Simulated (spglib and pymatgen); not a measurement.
**CaNdAlO4 in I4mm**

Space group I4mm (No. 107); a = b = 3.7089 Å, c = 12.2190 Å, α = β = γ = 90.00°

```
atom  site  symmetry       x       y       z
----  ----  --------  ------  ------  ------
Ca      2a       4mm  0.0000  0.0000  0.6428
Nd      2a       4mm  0.0000  0.0000  0.3577
Al      2a       4mm  0.0000  0.0000  0.0090
O       2a       4mm  0.0000  0.0000  0.8314
O       2a       4mm  0.0000  0.0000  0.1656
O       4b      2mm.  0.0000  0.5000  0.4967
```

All O atoms are moved by 0.15 Å along [010], the rest is kept.

What space group results, and how do the sites split?

Monoclinic, point group m (order 2, from 8), Pearson symbol mS14. (No energy is implied.) Sites in one of the equivalent settings:

Space group Cm (No. 8); a = 12.770 Å, b = 3.709 Å, c = 3.709 Å, α = 90.00°, β = 106.88°, γ = 90.00°

| atom | site | symmetry | x | y | z |
|---|---|---|---|---|---|
| Ca | 2a | m | 0.3572 | 0.0000 | 0.3572 |
| Nd | 2a | m | 0.6423 | 0.0000 | 0.6423 |
| Al | 2a | m | 0.9910 | 0.0000 | 0.9910 |
| O | 2a | m | 0.1686 | 0.0000 | 0.2091 |
| O | 2a | m | 0.3344 | 0.5000 | 0.8748 |
| O | 2a | m | 0.0033 | 0.0000 | 0.5437 |
| O | 2a | m | 0.0033 | 0.5000 | 0.0437 |

The structure is the DFT-relaxed one (GGA, GGA+U or r2SCAN) of Materials Project entry mp-1227041. Analysis: spglib and pymatgen, 0.01 Å.
